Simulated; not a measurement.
**CdTe: a form to analyse**

A model phase of CdTe is hexagonal.

Simulated powder pattern, Cu Kα, λ = 1.54184 Å (kinematic, ideal powder, no thermal factors, no anomalous dispersion; the 18 strongest lines at most, above 1 %, up to 2θ = 90°):

```csv
2θ (°),I/Imax (%)
23.69,12
26.82,72
34.67,100
41.66,54
45.10,17
50.24,13
51.17,9.8
55.28,25
57.13,2.0
63.06,6.3
67.26,10
68.03,24
70.55,4.5
71.54,23
76.03,8.8
78.46,6.7
85.41,2.7
85.61,7.2
```

Question: Assign Miller indices and find the cell.

Answer: Centring P, a = 4.336 Å, b = 4.336 Å, c = 7.141 Å, α = 90.00°, β = 90.00°, γ = 120.00°. Lines: 23.69° (1 0 -1 0), 26.82° (1 0 -1 1), 34.67° (1 0 -1 2), 41.66° (1 1 -2 0), 45.10° (1 0 -1 3), 50.24° (2 0 -2 1), 51.17° (0004), 55.28° (2 0 -2 2), 57.13° (1 0 -1 4), 63.06° (2 0 -2 3), 67.26° (2 1 -3 1), 68.03° (1 1 -2 4), 70.55° (1 0 -1 5), 71.54° (2 1 -3 2), 76.03° (3 0 -3 0), 78.46° (2 1 -3 3), 85.41° (2 0 -2 5), 85.61° (1 0 -1 6). The structure behind the pattern has space group P6₃/mmc (No. 194); the lines alone need not fix it.

Relaxed structure: PBE, not spin-polarised, no dispersion term. The cell is a decorated prototype, which may or may not be a known phase. Worked out with spglib and pymatgen to 0.01 Å.
